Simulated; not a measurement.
# Calculated records

## P6_3/mmc (COD entry) MoS2, displaced supercell (54 atoms) in motion

The cell holds 54 atoms: 18 Mo and 36 S. Cell: a = 9.507 Å, b = 9.507 Å, c = 12.324 Å, α = 90.0°, β = 90.0°, γ = 120.0°. It derives from MoS2 (P6_3/mmc, COD entry), repeated 3×3×1. P6_3/mmc (COD entry) MoS2 (cell 3.169, 3.169, 12.32, 90, 90, 120), 3 x 3 x 1 conventional cells; every coordinate displaced by a Gaussian of 0.05 A.

- method: Kohn-Sham DFT, RPBE, PAW (set soft_2), plane waves
- program: unnamed code
- settings of one run: cutoff 420 eV, 2×2×1 k-mesh, Fermi-Dirac occupations, smearing width 0.05 eV
- cost: 4 runs, 5 min in all on 8 threads of Arm Neoverse V2, shared host (the runs of this entry)
- notes: The database entry behind the starting cell differs from later determinations by our own check (about 0.3 % long). The pressure of 6.9 GPa is that of one thermal frame at a volume set beforehand, without the kinetic term. The main run has no spin polarisation, so moments on Mo can’t form in it, and no Hubbard term.
- mean temperature, second half: 516.1 K
- temperature swing, second half: 41.96 K
- free energy per atom: -2258.7796 eV/atom
- density: 4.96 g/cm³
- pressure: 6.883 GPa
- r.m.s. force component: 0.9806 eV/Å
- spacing of highest filled and lowest empty level: 0.7843 eV
- wall time of the 3 DFT runs: 5 min

Over the second half of 174 fs the temperature averages 516 K with swings of 42 K r.m.s. The run spans 0.17 ps, too short for its means to be equilibrium values.

[Hosts, paths, dates, database ids (printed as entryN), source tags and the programs' standing remarks are cut or masked in the printed files.]
